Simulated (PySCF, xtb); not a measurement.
Ge2H5, SMILES [GeH2][GeH3] (connectivity only; charge and spin as stated), charge +1, multiplicity 1.

GFN2-xTB (xtb) at its own geometry gives an orbital gap of 3.10 eV.

Geometry: ωB97X-D3(BJ)/def2-TZVP. The multiplicity is an assumed one; other spin states were not compared. The isomer is the one that the SMILES or the coordinates give; other isomers of the formula were not compared.

Q: What does PySCF with PBE0/def2-TZVPD give? (Estimate from the structure and the level; the computed values follow.)

A: gap 5.17 eV (levels -14.31 and -9.14 eV).
